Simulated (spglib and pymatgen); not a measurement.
PrPbAu: a form to analyse

This cell was written in a non-standard basis with a shifted origin.

```xyz
6
Lattice="-2.0774 -3.9789 -8.0423 4.2760 -0.4960 -2.3564 3.5655 -2.7576 1.9406" Properties=species:S:1:pos:R:3 pbc="T T T"
Au     2.4116    -4.5052    -2.0766
Au    -0.8857    -4.2794    -8.1077
Pb     1.7281    -5.3639    -8.2462
Pb     4.0738    -3.9167    -4.2944
Pr     0.7629    -4.3923    -5.0921
Pr     2.1568    -1.2720    -3.2194
```

Problem. Determine the space group and list the independent atoms.

Solution. Hexagonal, point group 6/mmm, Pearson symbol hP6; the primitive cell holds 6 atoms. Sites, in one of the equivalent choices of origin:

Space group P6₃/mmc (No. 194); a = 4.9074 Å, b = 4.9074 Å, c = 7.7938 Å, α = 90.00°, β = 90.00°, γ = 120.00°

```csv
atom,site,symmetry,x,y,z
Pr,2a,-3m.,0.0000,0.0000,0.0000
Pb,2d,-6m2,0.6667,0.3333,0.2500
Au,2c,-6m2,0.3333,0.6667,0.2500
```

Coordinates from mp-1018896 of the Materials Project (computed, not measured). (spglib and pymatgen; tolerance 0.01 Å.)
